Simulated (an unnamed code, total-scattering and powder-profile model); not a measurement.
## SrCuS2: reading the sample from its peak shapes and positions

Space group Cmcm (no. 63), a = 4.1069 Å, b = 19.1413 Å, c = 4.5458 Å.

| site | atom | x | y | z |
| --- | --- | --- | --- | --- |
| 4c | Sr | 0 | 0.6652 | 3/4 |
| 4c | Cu | 0 | 0.9354 | 3/4 |
| 4c | S | 0 | 0.8192 | 3/4 |
| 4c | S | 1/2 | 0.5506 | 3/4 |

A made-up structure: cell and coordinates come from a PBEsol relaxation of a made-up starting structure.

Simulated profile: kinematic lines, pseudo-Voigt shape with a Gaussian part from the instrument and a Lorentzian part 0.9λ/(D cos θ) + 4ε tan θ from the sample; no absorption or asymmetry.

Set-up: Mo Kα1+Kα2 X-rays, λ = 0.709319 Å (Kα1); 2° to 25° in steps of 0.01°; instrument width H² = U tan²θ + V tan θ + W with U = 0.0143, V = -0.00796, W = 0.00498 deg²; strongest peak 10000 counts, Poisson noise, background 5 % of it at low angle.

Reference scan (large, strain-free, randomly oriented crystallites), peaks as picked:

```csv
2θ (°),height,FWHM (°)
4.257,3.2,0.082
8.509,11.8,0.095
9.910,3.6,0.080
10.138,32.4,0.100
11.791,46.1,0.110
12.357,24.5,0.116
12.763,5.3,0.110
13.536,100.0,0.075
13.615,49.7,0.025
14.554,5.0,0.077
14.637,2.9,0.030
14.822,5.7,0.064
15.612,2.9,0.068
17.055,25.7,0.157
17.944,59.4,0.075
18.052,29.3,0.044
19.287,10.3,0.067
19.401,5.5,0.051
19.891,29.5,0.065
20.066,24.0,0.097
20.195,10.6,0.056
20.654,7.4,0.067
20.781,4.0,0.055
21.353,5.9,0.059
```

Second sample, same set-up:

```
2θ (°)  height  FWHM (°)
 4.265     2.9     0.189
 8.517    12.0     0.199
10.149    33.4     0.210
11.806    48.6     0.200
12.372    27.4     0.183
12.790     8.6     0.129
13.554   100.0     0.224
14.572     7.0     0.433
14.828     6.8     0.095
15.601     3.3     0.220
17.091    35.7     0.241
17.958    59.3     0.258
19.301    11.3     0.202
20.032    32.8     0.393
20.674     8.2     0.187
21.532    18.1     0.320
23.472    11.8     0.334
24.862    11.9     0.099
```

Picked widths are read at half the prominence, so those of peaks with close neighbours or at the end of the range are artefacts.

With this source every line has a Kα2 partner of half the height 0.693° tan θ higher; where the pair is resolved both are picked and the widths read narrow. Widths of the Kα1 components of isolated lines, as a doublet fit would give them without noise (reference, second sample): 020 0.069° and 0.178°, 040 0.067° and 0.181°, 130 0.066° and 0.184°, 111 0.065° and 0.185°, 061 0.065° and 0.187°, 081 0.064° and 0.190°, 112 0.063° and 0.192°.

Q: Name the cause of the difference and estimate its size.

The peaks are wider. Take the Kα1 widths H, against H₀ of the reference:

| hkl | 2θ (°) | H (°) | H₀ (°) | β cos θ (10⁻³) | 4 sin θ |
| --- | --- | --- | --- | --- | --- |
| 020 | 4.25 | 0.178 | 0.069 | 2.651 | 0.148 |
| 040 | 8.50 | 0.181 | 0.067 | 2.723 | 0.296 |
| 130 | 11.79 | 0.184 | 0.066 | 2.779 | 0.411 |
| 111 | 13.54 | 0.185 | 0.065 | 2.809 | 0.471 |
| 061 | 15.61 | 0.187 | 0.065 | 2.845 | 0.543 |
| 081 | 19.29 | 0.190 | 0.064 | 2.907 | 0.670 |
| 112 | 20.66 | 0.192 | 0.063 | 2.929 | 0.717 |

With β = H − H₀²/H in radians, a Williamson–Hall line β cos θ = 0.9λ/D + 4ε sin θ has intercept 2.579×10⁻³ and slope 0.489×10⁻³, so D ≈ 25 nm and ε ≈ 0.0005.

The simulation used crystallites of 25 nm and microstrain 0.0005.

Run time: 94 s on 4 threads of Arm Neoverse V2, shared host (unnamed code, cell relaxation, PBEsol, spin-polarised, SrCuS2, 8 atoms, k-mesh 7×7×6, cutoff 420 eV).

[Logs are printed without paths, hosts, clocks, repeated set-up lines and the standing remarks that a program may print on its own settings, such as how far it seeks lower states.]

[A formula made up here can match a known compound.]
